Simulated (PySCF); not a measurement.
C₄H₆N₂. Atoms are numbered in the order given.

```xyz
12

C      1.9052    -1.0732    -0.3568
N      1.1325     0.0944    -0.0350
C     -0.1352    -0.0048     0.0062
C     -0.9510    -1.2428    -0.2511
C     -0.8731     1.2005     0.3346
N     -1.5026     2.1381     0.5927
H      1.7340    -1.8924     0.3655
H      2.9755    -0.8279    -0.3484
H      1.6514    -1.4710    -1.3565
H     -2.0258    -1.0541    -0.1441
H     -0.7584    -1.6188    -1.2688
H     -0.6610    -2.0410     0.4510
```
Charge 0, spin multiplicity 1.

Geometry: PBE0-D3(BJ)/def2-SVP. A frequency run showed that this geometry is not a minimum. The structure was generated by enumeration; whether it is a known compound was not checked.

Computed with TDDFT-CAM-B3LYP/def2-SVPD (PySCF 2.14.0).

Vertical excitations. Gas-phase values at a fixed geometry.

```json
[
 {"state": "S1", "energy (eV)": "4.42", "λ (nm)": "281", "f": "0.000", "main pairs": "HOMO→LUMO 98 %"},
 {"state": "S2", "energy (eV)": "6.36", "λ (nm)": "195", "f": "0.000", "main pairs": "HOMO−2→LUMO 93 %"},
 {"state": "S3", "energy (eV)": "6.44", "λ (nm)": "192", "f": "0.296", "main pairs": "HOMO−1→LUMO 88 %"},
 {"state": "S4", "energy (eV)": "7.42", "λ (nm)": "167", "f": "0.006", "main pairs": "HOMO→LUMO+1 92 %"},
 {"state": "S5", "energy (eV)": "7.60", "λ (nm)": "163", "f": "0.002", "main pairs": "HOMO−1→LUMO+2 27 %, HOMO−1→LUMO+3 21 %, HOMO−1→LUMO+4 19 %, HOMO−1→LUMO+1 16 %"},
 {"state": "S6", "energy (eV)": "7.72", "λ (nm)": "161", "f": "0.011", "main pairs": "HOMO−3→LUMO 93 %"},
 {"state": "S7", "energy (eV)": "7.86", "λ (nm)": "158", "f": "0.045", "main pairs": "HOMO−4→LUMO 59 %, HOMO→LUMO+2 11 %"},
 {"state": "S8", "energy (eV)": "8.03", "λ (nm)": "154", "f": "0.065", "main pairs": "HOMO→LUMO+2 47 %, HOMO→LUMO+3 26 %, HOMO−4→LUMO 15 %"},
 {"state": "S9", "energy (eV)": "8.10", "λ (nm)": "153", "f": "0.019", "main pairs": "HOMO−1→LUMO+1 75 %, HOMO−1→LUMO+2 12 %"},
 {"state": "S10", "energy (eV)": "8.67", "λ (nm)": "143", "f": "0.015", "main pairs": "HOMO→LUMO+3 51 %, HOMO→LUMO+2 37 %"},
 {"state": "T1", "energy (eV)": "3.63", "λ (nm)": "342", "f": "0", "main pairs": "HOMO→LUMO 96 %"},
 {"state": "T2", "energy (eV)": "3.95", "λ (nm)": "314", "f": "0", "main pairs": "HOMO−1→LUMO 93 %"},
 {"state": "T3", "energy (eV)": "5.95", "λ (nm)": "208", "f": "0", "main pairs": "HOMO−2→LUMO 84 %"},
 {"state": "T4", "energy (eV)": "6.09", "λ (nm)": "204", "f": "0", "main pairs": "HOMO−4→LUMO 64 %, HOMO−1→LUMO+7 10 %"}
]
```
Triplets are in the Tamm–Dancoff approximation, which puts them higher than full response would, so one can lie above its singlet here.
